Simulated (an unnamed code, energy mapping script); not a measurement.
# LuVN2: energy mapping under PBE+U with a computed U, part 2 of 3

Wanted: the magnetic order of LuVN2, its couplings and an estimate of its ordering temperature, by PBE+U with a computed U.

PBE with U on V d by linear response, ortho-atomic projectors; plane waves, U on orthogonalised atomic orbitals unless named otherwise, collinear spin, no spin–orbit coupling.

So far. Step 4 (Parallel start in cell A (8 atoms)): The run ends ferromagnetic.

## (5) Compensated +− start in cell A (8 atoms)

Level of this step: PBE with U = 5.55 eV on V d, ortho-atomic projectors (unnamed code).

This order reverses 4 of the 4 neighbours at 3.78 Å, 2 of the 2 neighbours at 4.29 Å and 0 of the 2 neighbours at 4.83 Å, counted for an average magnetic atom.

Contents of input.yaml:

```yaml
crystal:
  lattice:
    - [0.0, 4.833870914, 0.0]
    - [-4.284673931, 2.416935457, -2.90375702]
    - [-4.284673931, 2.416935457, 2.90375702]
  atoms:
    - { symbol: Lu, position: [0.5, 0.647462405, 0.352537595] }
    - { symbol: Lu, position: [0.0, 0.147462405, 0.852537595] }
    - { symbol: V, position: [0.75, 0.827672824, 0.672327176], spin: 2.0 }
    - { symbol: V, position: [0.25, 0.327672824, 0.172327176], spin: -2.0 }
    - { symbol: "N", position: [0.894062674, 0.49493247, 0.00506753] }
    - { symbol: "N", position: [0.394062674, 0.99493247, 0.50506753] }
    - { symbol: "N", position: [0.605937326, 0.49493247, 0.00506753] }
    - { symbol: "N", position: [0.105937326, 0.99493247, 0.50506753] }
magnetization:
  spin_polarized: true
kpoints:
  mp_grid: { grid: [9, 9, 9] }
hamiltonian:
  xc: pbe
  hubbard:
    sites:
      - { species: V, l: d, u_eff: 5.55 }
      - { site: 2, l: d, u_eff: 5.55, starting_ns: [{ spin: up, occupation_matrix: v2_major }, { spin: down, occupation_matrix: v2_minor }] }
      - { site: 3, l: d, u_eff: 5.55, starting_ns: [{ spin: up, occupation_matrix: v2_minor }, { spin: down, occupation_matrix: v2_major }] }
    projectors: ortho-atomic
    occupation_matrices:
      v2_major:
        matrix:
          - [0.326, 0.0, 0.0, -0.26, 0.0]
          - [0.0, 0.961, 0.0, 0.0, 0.0]
          - [0.0, 0.0, 0.338, 0.0, 0.0]
          - [-0.26, 0.0, 0.0, 0.56, 0.0]
          - [0.0, 0.0, 0.0, 0.0, 0.906]
      v2_minor:
        matrix:
          - [0.104, 0.0, 0.0, 0.019, 0.0]
          - [0.0, 0.037, 0.0, 0.0, 0.0]
          - [0.0, 0.0, 0.22, 0.0, 0.0]
          - [0.019, 0.0, 0.0, 0.127, 0.0]
          - [0.0, 0.0, 0.0, 0.0, 0.062]
scf:
  occupations: { method: fermi_dirac, width: 0.05 }
output:
  eigenvalues: true
```

The run is started by

```bash
dft run input.yaml --threads 4 --pin off --max-ram 8192MiB --backend cpu --events-out ev --progress --plain --runs-dir out
```

Numbers of over 12 decimals in the logs are rounded to 6 here.

The program printed:

```text
[...]
Crystal: 8 atoms, lattice volume = 120.283 Å³
Basis set: ecut = 420 eV, 2355 PW (Γ)
Bands: 60, of which v1, the nominal top of the filled ones, is band 48 counted from 1 (47 counted from 0)
Symmetry: 4 space group operations
[...]
k-points: 125 of 729 (time reversal used)
[...]
Starting moments: Σ|m| = 4 μB on 2 of 8 sites
[...]
SCF iter   1: F=—  HF=-36820.944493 eV  |F-HF|=—  |Δ(HF+E_count)|=         —  Δρ=4.42e-2 (↑4.42e-2 ↓4.42e-2)  dr2=5.22e0  dr2_m=7.16e-1  M=0.000 μB ∫|m|=5.341 μB  β_m=1.00  ethr=3.10e-3  ⟨swp⟩=6.3  Hψ=31932  notcnv=0  defer=62
[...]
SCF iter  19: F=-36820.040036 eV  HF=-36820.040036 eV  |F-HF|=8.02e-9  |Δ(HF+E_count)|=   1.47e-8  Δρ=1.34e-6 (↑1.34e-6 ↓1.34e-6)  dr2=1.13e-8  dr2_m=3.85e-10  M=0.000 μB ∫|m|=5.625 μB  ethr=8.09e-11  ⟨swp⟩=2.5  Hψ=27747  notcnv=0
SCF 1 converged in 19 iterations: F = -36820.040036 eV  dr2 = 1.13e-8
[...]
SCF converged after 19 iterations
an eigenvalue changed by more than its tolerance at an iteration that met the thresholds in force, so the SCF went on 1 time: the last check found none over its tolerance
Magnetization: 0.0000 μB (48.0000 up, 48.0000 down)
Absolute magnetization: 5.6295 μB (∫|ρ↑−ρ↓|, with the PAW one-centre terms)
[...]
Per-site moments (μB) at R_I (Å): [(-2.6170396468234343e-17, 0.958117), (1.2418209418991163e-16, 0.958117), (1.798799, 0.815025), (-1.798799, 0.815025), (-0.00328053, 0.574514), (0.00328053, 0.574514), (-0.00328053, 0.574514), (0.00328053, 0.574514)]
Free energy (F): -36820.040036 eV
[...]
Internal energy: -36820.030140 eV  (E = F + TS)
E sigma→0 (E₀):  -36820.035088 eV
Entropy (-TS):   -0.009896 eV (-1.237 meV/atom)
Fermi energy:    13.214489 eV
[...]
--- Specified on-site occupations, and those of the state reported ---
  electrons in the specified blocks: 7.2820 specified, 7.1912 found
[...]
--- Band table (eV; the first three rows and the last of 250) ---
  k-point 0 ↑: bands = [... 44 lower, 10.8938, 11.2163, 12.1504, 12.9417, 13.5742, 14.1420, 14.5188, 15.0518, ... 8 higher]
  k-point 1 ↑: bands = [... 44 lower, 10.9152, 11.2185, 12.1362, 12.9003, 13.5827, 14.2123, 14.5470, 14.8949, ... 8 higher]
  k-point 2 ↑: bands = [... 44 lower, 10.9021, 11.2516, 12.0820, 12.8148, 13.6237, 14.2882, 14.6323, 14.6732, ... 8 higher]
  k-point 124 ↓: bands = [... 44 lower, 10.8701, 11.1192, 11.1843, 13.0326, 13.3764, 14.2325, 15.0015, 15.0227, ... 8 higher]
Occupation matrices written to <dir>
```

Wall time 68 s (4 threads of Arm Neoverse V1, shared host); peak memory 1.5 GiB; 4.5 min of CPU time.

Spin moment in the sphere by atom:

```
atom  spin moment in the sphere (μB)
 Lu1                            0.00
 Lu2                            0.00
  V3                            1.80
  V4                           -1.80
  N5                            0.00
  N6                            0.00
  N7                            0.00
  N8                            0.00
```

The run ends antiferromagnetic, 6.95 meV a magnetic atom above the parallel order of its cell (energies taken at zero occupation width, not the printed F).

## (6) Order 3: parallel, cell B of 8 atoms

A new cell needs its own zero of energy.

This run holds the same structure in another cell (a 4.834 → 3.778 Å, b 5.712 → 3.778 Å, c 5.712 → 8.569 Å, α 61.1 → 90.0°, β 65.0 → 90.0°, γ 65.0 → 100.5°).

Contents of input.yaml:

```yaml
crystal:
  lattice:
    - [0.0, 2.416935457, 2.90375702]
    - [0.0, 2.416935457, -2.90375702]
    - [-8.569347862, 0.0, 0.0]
  atoms:
    - { symbol: Lu, position: [0.852537595, 0.147462405, 0.5] }
    - { symbol: Lu, position: [0.852537595, 0.147462405, 0.0] }
    - { symbol: V, position: [0.422327176, 0.577672824, 0.25], spin: 2.0 }
    - { symbol: V, position: [0.422327176, 0.577672824, 0.75], spin: 2.0 }
    - { symbol: "N", position: [0.899130204, 0.388995144, 0.25] }
    - { symbol: "N", position: [0.899130204, 0.388995144, 0.75] }
    - { symbol: "N", position: [0.611004856, 0.100869796, 0.25] }
    - { symbol: "N", position: [0.611004856, 0.100869796, 0.75] }
magnetization:
  spin_polarized: true
kpoints:
  mp_grid: { grid: [10, 10, 5] }
hamiltonian:
  xc: pbe
  hubbard:
    sites:
      - { species: V, l: d, u_eff: 5.55 }
      - { site: 2, l: d, u_eff: 5.55, starting_ns: [{ spin: up, occupation_matrix: v2_major }, { spin: down, occupation_matrix: v2_minor }] }
      - { site: 3, l: d, u_eff: 5.55, starting_ns: [{ spin: up, occupation_matrix: v2_major }, { spin: down, occupation_matrix: v2_minor }] }
    projectors: ortho-atomic
    occupation_matrices:
      v2_major:
        matrix:
          - [0.326, 0.0, 0.0, -0.26, 0.0]
          - [0.0, 0.961, 0.0, 0.0, 0.0]
          - [0.0, 0.0, 0.338, 0.0, 0.0]
          - [-0.26, 0.0, 0.0, 0.56, 0.0]
          - [0.0, 0.0, 0.0, 0.0, 0.906]
      v2_minor:
        matrix:
          - [0.104, 0.0, 0.0, 0.019, 0.0]
          - [0.0, 0.037, 0.0, 0.0, 0.0]
          - [0.0, 0.0, 0.22, 0.0, 0.0]
          - [0.019, 0.0, 0.0, 0.127, 0.0]
          - [0.0, 0.0, 0.0, 0.0, 0.062]
scf:
  occupations: { method: fermi_dirac, width: 0.05 }
output:
  eigenvalues: true
```

The program printed:

```text
[...]
Crystal: 8 atoms, lattice volume = 120.283 Å³
Basis set: ecut = 420 eV, 2357 PW (Γ)
Bands: 60, of which v1, the nominal top of the filled ones, is band 48 counted from 1 (47 counted from 0)
Symmetry: 8 space group operations
[...]
k-points: 93 of 500 (time reversal used)
[...]
Starting moments: Σ|m| = 4 μB on 2 of 8 sites
[...]
k-point 1 ↑: bands = [... 44 lower, 9.8210, 10.3876, 10.4503, 10.6763, 11.8835, 12.1353, 12.2471, 14.1025, ... 8 higher]
  k-point 2 ↑: bands = [... 44 lower, 9.9299, 10.2511, 10.3559, 10.3866, 12.0681, 12.1662, 12.9637, 13.6552, ... 8 higher]
  k-point 92 ↓: bands = [... 44 lower, 12.1266, 12.1414, 14.6539, 14.8145, 14.8223, 14.9132, 16.0224, 16.2603, ... 8 higher]
Occupation matrices written to <dir>
[key lines of the parts left out:]
SCF converged after 18 iterations
Magnetization: 4.1049 μB (50.0524 up, 45.9476 down)
Free energy (F): -36820.055030 eV
Fermi energy:    12.934525 eV
```

The job ended after 80 s (4 threads; peak memory 1.3 GiB).

The run ends ferromagnetic. For each magnetic atom its energy differs from the parallel run of the first cell by 0.21 meV, an error that one common reference would have brought in.

## (7) Order 4: compensated +−, cell B of 8 atoms

This order reverses 0 of the 4 neighbours at 3.78 Å, 2 of the 2 neighbours at 4.29 Å and 0 of the 2 neighbours at 4.83 Å, counted for an average magnetic atom.

input.yaml, as its differences from that of step 6:

```diff
@@ -9,3 +9,3 @@
     - { symbol: V, position: [0.422327176, 0.577672824, 0.25], spin: 2.0 }
-    - { symbol: V, position: [0.422327176, 0.577672824, 0.75], spin: 2.0 }
+    - { symbol: V, position: [0.422327176, 0.577672824, 0.75], spin: -2.0 }
     - { symbol: "N", position: [0.899130204, 0.388995144, 0.25] }
@@ -24,3 +24,3 @@
       - { site: 2, l: d, u_eff: 5.55, starting_ns: [{ spin: up, occupation_matrix: v2_major }, { spin: down, occupation_matrix: v2_minor }] }
-      - { site: 3, l: d, u_eff: 5.55, starting_ns: [{ spin: up, occupation_matrix: v2_major }, { spin: down, occupation_matrix: v2_minor }] }
+      - { site: 3, l: d, u_eff: 5.55, starting_ns: [{ spin: up, occupation_matrix: v2_minor }, { spin: down, occupation_matrix: v2_major }] }
     projectors: ortho-atomic
```

The program printed:

```text
[...]
Crystal: 8 atoms, lattice volume = 120.283 Å³
Basis set: ecut = 420 eV, 2357 PW (Γ)
Bands: 60, of which v1, the nominal top of the filled ones, is band 48 counted from 1 (47 counted from 0)
Symmetry: 4 space group operations
[...]
k-points: 93 of 500 (time reversal used)
[...]
Starting moments: Σ|m| = 4 μB on 2 of 8 sites
[...]
k-point 1 ↑: bands = [... 44 lower, 10.5172, 10.7948, 11.3454, 11.8404, 13.6055, 14.3508, 14.9172, 14.9173, ... 8 higher]
  k-point 2 ↑: bands = [... 44 lower, 10.4450, 10.8191, 11.5180, 12.0313, 13.7266, 14.0858, 14.8142, 14.9422, ... 8 higher]
  k-point 92 ↓: bands = [... 44 lower, 11.0514, 11.6495, 12.0445, 12.8539, 13.2410, 14.7530, 14.9189, 14.9799, ... 8 higher]
Occupation matrices written to <dir>
[key lines of the parts left out:]
SCF converged after 40 iterations
Magnetization: 0.0000 μB (48.0000 up, 48.0000 down)
Free energy (F): -36819.853429 eV
Fermi energy:    13.129320 eV
```

Elapsed: 91 s, on 4 threads; peak memory 1.2 GiB; 6 min of CPU time.

The run ends antiferromagnetic, 103.94 meV a magnetic atom above the parallel order of its cell (energies taken at zero occupation width, not the printed F).

## (8) Run 5 (parallel; cell C, 8 atoms)

A new cell needs its own zero of energy.

This run holds the same structure in another cell (b 3.778 → 4.285 Å, c 8.569 → 7.556 Å, β 90.0 → 100.5°, γ 100.5 → 90.0°).

Contents of input.yaml:

```yaml
crystal:
  lattice:
    - [0.0, -2.416935457, -2.90375702]
    - [4.284673931, 0.0, 0.0]
    - [0.0, -4.833870914, 5.80751404]
  atoms:
    - { symbol: Lu, position: [0.147462405, 0.0, 0.426268798] }
    - { symbol: Lu, position: [0.147462405, 0.0, 0.926268798] }
    - { symbol: V, position: [0.577672824, 0.5, 0.211163588], spin: 2.0 }
    - { symbol: V, position: [0.577672824, 0.5, 0.711163588], spin: 2.0 }
    - { symbol: "N", position: [0.100869796, 0.5, 0.305502428] }
    - { symbol: "N", position: [0.100869796, 0.5, 0.805502428] }
    - { symbol: "N", position: [0.388995144, 0.5, 0.449565102] }
    - { symbol: "N", position: [0.388995144, 0.5, 0.949565102] }
magnetization:
  spin_polarized: true
kpoints:
  mp_grid: { grid: [10, 9, 5] }
hamiltonian:
  xc: pbe
  hubbard:
    sites:
      - { species: V, l: d, u_eff: 5.55 }
      - { site: 2, l: d, u_eff: 5.55, starting_ns: [{ spin: up, occupation_matrix: v2_major }, { spin: down, occupation_matrix: v2_minor }] }
      - { site: 3, l: d, u_eff: 5.55, starting_ns: [{ spin: up, occupation_matrix: v2_major }, { spin: down, occupation_matrix: v2_minor }] }
    projectors: ortho-atomic
    occupation_matrices:
      v2_major:
        matrix:
          - [0.326, 0.0, 0.0, -0.26, 0.0]
          - [0.0, 0.961, 0.0, 0.0, 0.0]
          - [0.0, 0.0, 0.338, 0.0, 0.0]
          - [-0.26, 0.0, 0.0, 0.56, 0.0]
          - [0.0, 0.0, 0.0, 0.0, 0.906]
      v2_minor:
        matrix:
          - [0.104, 0.0, 0.0, 0.019, 0.0]
          - [0.0, 0.037, 0.0, 0.0, 0.0]
          - [0.0, 0.0, 0.22, 0.0, 0.0]
          - [0.019, 0.0, 0.0, 0.127, 0.0]
          - [0.0, 0.0, 0.0, 0.0, 0.062]
scf:
  occupations: { method: fermi_dirac, width: 0.05 }
output:
  eigenvalues: true
```

The program printed:

```text
[...]
Crystal: 8 atoms, lattice volume = 120.283 Å³
Basis set: ecut = 420 eV, 2361 PW (Γ)
Bands: 60, of which v1, the nominal top of the filled ones, is band 48 counted from 1 (47 counted from 0)
Symmetry: 4 space group operations
[...]
k-points: 130 of 450 (time reversal used)
[...]
Starting moments: Σ|m| = 4 μB on 2 of 8 sites
[...]
k-point 1 ↑: bands = [... 44 lower, 9.8184, 9.8613, 10.3380, 10.4621, 11.8490, 12.0662, 13.4755, 14.1625, ... 8 higher]
  k-point 2 ↑: bands = [... 44 lower, 9.8188, 9.8321, 10.2935, 10.3897, 11.9008, 11.9820, 13.7411, 14.0010, ... 8 higher]
  k-point 129 ↓: bands = [... 44 lower, 12.6232, 12.8115, 13.8434, 13.9577, 14.8762, 15.0722, 15.8823, 15.9094, ... 8 higher]
Occupation matrices written to <dir>
[key lines of the parts left out:]
SCF converged after 18 iterations
Magnetization: 4.1224 μB (50.0612 up, 45.9388 down)
Free energy (F): -36820.053976 eV
Fermi energy:    12.926414 eV
```

Run time: 1.9 min. Hardware: 4 threads; peak memory 1.7 GiB; 7.6 min of CPU time.

The run ends ferromagnetic. For each magnetic atom its energy differs from the parallel run of the first cell by 0.95 meV, an error that one common reference would have brought in.

## (9) Run 6 (compensated +−; cell C, 8 atoms)

This order reverses 2 of the 4 neighbours at 3.78 Å, 0 of the 2 neighbours at 4.29 Å and 2 of the 2 neighbours at 4.83 Å, counted for an average magnetic atom.

input.yaml, as its differences from that of step 8:

```diff
@@ -9,3 +9,3 @@
     - { symbol: V, position: [0.577672824, 0.5, 0.211163588], spin: 2.0 }
-    - { symbol: V, position: [0.577672824, 0.5, 0.711163588], spin: 2.0 }
+    - { symbol: V, position: [0.577672824, 0.5, 0.711163588], spin: -2.0 }
     - { symbol: "N", position: [0.100869796, 0.5, 0.305502428] }
@@ -24,3 +24,3 @@
       - { site: 2, l: d, u_eff: 5.55, starting_ns: [{ spin: up, occupation_matrix: v2_major }, { spin: down, occupation_matrix: v2_minor }] }
-      - { site: 3, l: d, u_eff: 5.55, starting_ns: [{ spin: up, occupation_matrix: v2_major }, { spin: down, occupation_matrix: v2_minor }] }
+      - { site: 3, l: d, u_eff: 5.55, starting_ns: [{ spin: up, occupation_matrix: v2_minor }, { spin: down, occupation_matrix: v2_major }] }
     projectors: ortho-atomic
```

The program printed:

```text
[...]
Crystal: 8 atoms, lattice volume = 120.283 Å³
Basis set: ecut = 420 eV, 2361 PW (Γ)
Bands: 60, of which v1, the nominal top of the filled ones, is band 48 counted from 1 (47 counted from 0)
Symmetry: 2 space group operations
[...]
k-points: 130 of 450 (time reversal used)
[...]
Starting moments: Σ|m| = 4 μB on 2 of 8 sites
[...]
k-point 1 ↑: bands = [... 44 lower, 10.5481, 10.7967, 11.6405, 11.7132, 13.3878, 14.4996, 14.8770, 15.5503, ... 8 higher]
  k-point 2 ↑: bands = [... 44 lower, 10.5432, 10.8076, 11.3472, 11.6551, 13.7059, 14.3889, 14.9291, 15.5130, ... 8 higher]
  k-point 129 ↓: bands = [... 44 lower, 11.2789, 11.8013, 12.1559, 12.8892, 13.2549, 14.1887, 14.4553, 14.7025, ... 8 higher]
Occupation matrices written to <dir>
[key lines of the parts left out:]
SCF converged after 20 iterations
Magnetization: 0.0000 μB (48.0000 up, 48.0000 down)
Free energy (F): -36820.044826 eV
Fermi energy:    12.824974 eV
```

Elapsed: 73 s, on 4 threads; peak memory 1.5 GiB; 4.9 min of CPU time.

The run ends antiferromagnetic, 3.82 meV a magnetic atom above the parallel order of its cell (energies taken at zero occupation width, not the printed F).

## (10) Run 7 (parallel; cell D, 8 atoms)

A new cell needs its own zero of energy.

This run holds the same structure in another cell (a 3.778 → 4.285 Å, b 4.285 → 4.834 Å, c 7.556 → 5.808 Å, β 100.5 → 90.0°).

Contents of input.yaml:

```yaml
crystal:
  lattice:
    - [4.284673931, 0.0, 0.0]
    - [0.0, -4.833870914, 0.0]
    - [0.0, 0.0, -5.80751404]
  atoms:
    - { symbol: Lu, position: [0.0, 0.5, 0.647462405] }
    - { symbol: Lu, position: [0.0, 0.0, 0.147462405] }
    - { symbol: V, position: [0.5, 0.5, 0.077672824], spin: 2.0 }
    - { symbol: V, position: [0.5, 0.0, 0.577672824], spin: 2.0 }
    - { symbol: "N", position: [0.5, 0.355937326, 0.74493247] }
    - { symbol: "N", position: [0.5, 0.855937326, 0.24493247] }
    - { symbol: "N", position: [0.5, 0.644062674, 0.74493247] }
    - { symbol: "N", position: [0.5, 0.144062674, 0.24493247] }
magnetization:
  spin_polarized: true
kpoints:
  mp_grid: { grid: [9, 8, 6] }
hamiltonian:
  xc: pbe
  hubbard:
    sites:
      - { species: V, l: d, u_eff: 5.55 }
      - { site: 2, l: d, u_eff: 5.55, starting_ns: [{ spin: up, occupation_matrix: v2_major }, { spin: down, occupation_matrix: v2_minor }] }
      - { site: 3, l: d, u_eff: 5.55, starting_ns: [{ spin: up, occupation_matrix: v2_major }, { spin: down, occupation_matrix: v2_minor }] }
    projectors: ortho-atomic
    occupation_matrices:
      v2_major:
        matrix:
          - [0.326, 0.0, 0.0, -0.26, 0.0]
          - [0.0, 0.961, 0.0, 0.0, 0.0]
          - [0.0, 0.0, 0.338, 0.0, 0.0]
          - [-0.26, 0.0, 0.0, 0.56, 0.0]
          - [0.0, 0.0, 0.0, 0.0, 0.906]
      v2_minor:
        matrix:
          - [0.104, 0.0, 0.0, 0.019, 0.0]
          - [0.0, 0.037, 0.0, 0.0, 0.0]
          - [0.0, 0.0, 0.22, 0.0, 0.0]
          - [0.019, 0.0, 0.0, 0.127, 0.0]
          - [0.0, 0.0, 0.0, 0.0, 0.062]
scf:
  occupations: { method: fermi_dirac, width: 0.05 }
output:
  eigenvalues: true
```

The program printed:

```text
[...]
Crystal: 8 atoms, lattice volume = 120.283 Å³
Basis set: ecut = 420 eV, 2349 PW (Γ)
Bands: 60, of which v1, the nominal top of the filled ones, is band 48 counted from 1 (47 counted from 0)
Symmetry: 8 space group operations
[...]
k-points: 100 of 432 (time reversal used)
[...]
Starting moments: Σ|m| = 4 μB on 2 of 8 sites
[...]
k-point 1 ↑: bands = [... 44 lower, 10.2022, 10.5300, 10.9412, 11.0005, 12.1986, 13.0647, 13.6476, 14.2024, ... 8 higher]
  k-point 2 ↑: bands = [... 44 lower, 10.1764, 10.6457, 10.7970, 10.8865, 12.4330, 12.9214, 13.7244, 14.1237, ... 8 higher]
  k-point 99 ↓: bands = [... 44 lower, 12.6152, 12.6152, 14.7710, 14.7710, 14.9237, 14.9237, 15.5072, 15.5072, ... 8 higher]
Occupation matrices written to <dir>
[key lines of the parts left out:]
SCF converged after 18 iterations
Magnetization: 4.1164 μB (50.0582 up, 45.9418 down)
Free energy (F): -36820.054877 eV
Fermi energy:    12.913466 eV
```

Wall time 88 s (4 threads); peak memory 1.4 GiB; 5.7 min of CPU time.

The run ends ferromagnetic. For each magnetic atom its energy differs from the parallel run of the first cell by 0.16 meV, an error that one common reference would have brought in.

[end of part 2 of 3]

[Logs and program files are shortened in this print: banners, set-up blocks, solver, clock and traceback lines can be left out without a mark of their own.]

[Logs are printed without paths, hosts, clocks, repeated set-up lines and the standing remarks that a program may print on its own settings, such as how far it seeks lower states.]

[Hosts, paths, dates, database ids (printed as entryN), source tags and the programs' standing remarks are cut or masked in the printed files.]

[Where a cell is said to come from a database of computed structures, the database is the Materials Project.]
